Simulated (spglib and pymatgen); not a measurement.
A powder of Nb₇Co₆ is trigonal.

Simulated powder pattern, Cu Kα, λ = 1.54184 Å (kinematic, ideal powder, no thermal factors, no anomalous dispersion; the 18 strongest lines at most, above 1 %, up to 2θ = 90°):

```tsv
2θ (°)	I/Imax (%)
36.10	85
40.38	49
41.49	20
41.82	100
42.08	32
42.52	12
43.52	56
44.27	16
45.54	40
48.17	16
48.81	18
64.92	15
67.81	18
68.82	22
70.05	26
75.91	17
76.09	11
76.59	32
```

Problem. Assign Miller indices and find the cell.

Solution. Centring R, a = 4.976 Å, b = 4.976 Å, c = 26.120 Å, α = 90.00°, β = 90.00°, γ = 120.00°. Lines: 36.10° (1 1 -2 0), 40.38° (1 0 -1 10), 41.49° (0 0 0 12), 41.82° (1 1 -2 6), 42.08° (0 2 -2 1), 42.52° (2 0 -2 2), 43.52° (0 1 -1 11), 44.27° (0 2 -2 4), 45.54° (2 0 -2 5), 48.17° (1 1 -2 9), 48.81° (0 2 -2 7), 64.92° (3 0 -3 0), 67.81° (2 1 -3 10), 68.82° (0 3 -3 6)+(3 0 -3 6), 70.05° (1 2 -3 11), 75.91° (1 1 -2 18), 76.09° (2 0 -2 17), 76.59° (2 2 -4 0). The structure behind the pattern has space group R-3m, hexagonal axes (No. 166); the lines alone need not fix it.

Structure: Materials Project mp-1104334, relaxed with DFT. (spglib and pymatgen; tolerance 0.01 Å.)
